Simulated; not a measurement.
An unreduced description of a crystal follows.

```
CELL_PARAMETERS angstrom
     -2.27423    -3.93908     0.00000
      4.54845     0.00000     0.00000
     -6.82268     3.93908     7.47733
ATOMIC_POSITIONS crystal
  Bi 0.93667 0.98679 0.52310
  Bi 0.10333 0.32013 0.02310
  Ga 0.31163 0.73672 0.89807
  Ga 0.47829 0.07005 0.39807
```

### Question
What is the symmetry of this crystal? Give space group, standard cell and sites.

### Answer
Hexagonal, point group 6mm, Pearson symbol hP4, wurtzite structure; the primitive cell holds 4 atoms. Sites, in one of the equivalent choices of origin:

Space group P6₃mc (No. 186); a = b = 4.5485 Å, c = 7.4773 Å, α = β = 90.00°, γ = 120.00°

```tsv
atom	site	symmetry	x	y	z
Ga	2b	3m.	0.6667	0.3333	0.0001
Bi	2b	3m.	0.3333	0.6667	0.1251
```

Relaxed structure: PBE, not spin-polarised, no dispersion term. These elements were put into this structure type; it need not be a real phase. (spglib and pymatgen; tolerance 0.01 Å.)
